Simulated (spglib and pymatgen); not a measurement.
## V2O3F in Imma

Space group Imma (No. 74); a = 5.949 Å, b = 6.279 Å, c = 6.698 Å, α = 90.00°, β = 90.00°, γ = 90.00°

```
atom  site  symmetry       x       y       z
----  ----  --------  ------  ------  ------
V       4e       mm2  0.0000  0.2500  0.2912
V       4d     .2/m.  0.2500  0.2500  0.7500
O       4e       mm2  0.0000  0.2500  0.5585
O       8g       .2.  0.2500  0.0540  0.2500
F       4e       mm2  0.0000  0.7500  0.0451
```

Problem. Describe the stacking of atomic layers parallel to (100) and the surface mesh of an ideal cut.

Solution. Surface mesh 6.279 Å × 6.698 Å, angle 90.0°, area 42.06 Å². The stacking repeats (up to a lateral shift) every 2.974 Å. Layers (atoms within 0.1 Å grouped), per mesh:

```
layer  height (Å)     atoms  gap to next (Å)
-----  ----------  --------  ---------------
1            0.00  F2 O2 V2             1.49
2            1.49     O4 V2             1.49
```

Coordinates from mp-755197 of the Materials Project (computed, not measured). Analysis: spglib and pymatgen, 0.01 Å.
